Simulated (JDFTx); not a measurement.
System: YTl3(100) (Pm-3m bulk; lattice of mp-2393, not re-optimised at this level), 1x1 cell of 6 atoms in 3 planes (Tl/Y outermost, slab composition Y2Tl4), area 22.38 Å² a face, 5.4 Å between the outermost planes in a cell 20.7 Å high; k mesh 6×6×1, Fermi width 0.01 Ha, no spin polarisation. Whether this polymorph is the ambient one wasn't checked.

Profiles through the double layer of this slab, charged, in CANDLE, water, 1 M KCl; PBE, GBRV ultrasoft potentials, plane waves to 20/100 Ha, a modified build of JDFTx. z is the height above the outermost atoms, φ the plane-averaged electrostatic potential energy of an electron (zero in the bulk liquid), ρ_b the bound charge of solvent and ions, s the cavity shape function (0 in the solid, 1 in the liquid).

| z (Å) | n (e/Å³) | s | φ (eV) | ρ_b (10⁻³ e/Å³) |
|---|---|---|---|---|
| 1.00 | 0.0797 | 0.00 | -1.960 | -2.86 |
| 1.46 | 0.0219 | 0.00 | -0.721 | -12.50 |
| 1.92 | 0.0061 | 0.06 | -0.191 | -5.00 |
| 2.38 | 0.0017 | 0.24 | -0.090 | -0.17 |
| 2.84 | 0.0005 | 0.51 | -0.066 | 0.24 |
| 3.30 | 0.0001 | 0.79 | -0.053 | 0.06 |
| 3.76 | 0.0000 | 0.95 | -0.045 | 0.01 |
| 4.22 | 0.0000 | 1.00 | -0.039 | -0.01 |
| 4.68 | 0.0000 | 1.00 | -0.033 | -0.01 |
| 5.14 | 0.0000 | 1.00 | -0.029 | -0.01 |
| 5.60 | 0.0000 | 1.00 | -0.025 | -0.01 |
| 6.06 | 0.0000 | 1.00 | -0.021 | -0.01 |
| 6.52 | 0.0000 | 1.00 | -0.018 | -0.01 |
| 6.98 | 0.0000 | 1.00 | -0.016 | -0.01 |
| 7.44 | 0.0000 | 1.00 | -0.013 | -0.01 |

Task: Is the electrode positively or negatively charged, and roughly by how much?

Result: Positively: σ = 15.0 μC/cm² per face. The liquid's bound charge is of the opposite sign overall, and far from the surface φ decays with the screening length (3.0 Å).
